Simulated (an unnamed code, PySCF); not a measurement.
Gas-phase reaction in SMILES: [SiH2][SiH3] -> [SiH2-][SiH3] (an electron is taken up)
Structures are relaxed separately at B3LYP-D3(BJ)/def2-TZVP in the unnamed code.

Property: adiabatic electron affinity (0 K, with B3LYP-D3(BJ) harmonic zero-point energies from PySCF), positive where the reaction releases energy, in eV. Cores are frozen in the correlated levels unless marked. Open shells are spin-unrestricted. Spin-orbit coupling is left out. Non-relativistic. Anions need diffuse functions: aug- sets have them; def2-D sets add few; the other sets have none. CBS marks a two-point X^-3 extrapolation of the correlation energy; Hartree-Fock from the larger set. [CCSD(T)-MP2]/basis is that difference in the basis named.

RI-MP2/CBS(def2-TZVPPD,def2-QZVPPD)+[CCSD(T)-MP2]/def2-TZVPPD (unnamed code) gives 1.85 eV.

Another calculation gave 1.63 eV. Which level was it?
A. HF/def2-TZVPD (PySCF)
B. r2SCAN0/def2-TZVPD (unnamed code)
C. B97M-V/def2-TZVPD (unnamed code)
D. revPBE/def2-TZVPD (unnamed code)

B, r2SCAN0/def2-TZVPD (unnamed code). The others give 1.75 (revPBE), 1.99 (B97M-V), 0.55 (HF) eV.
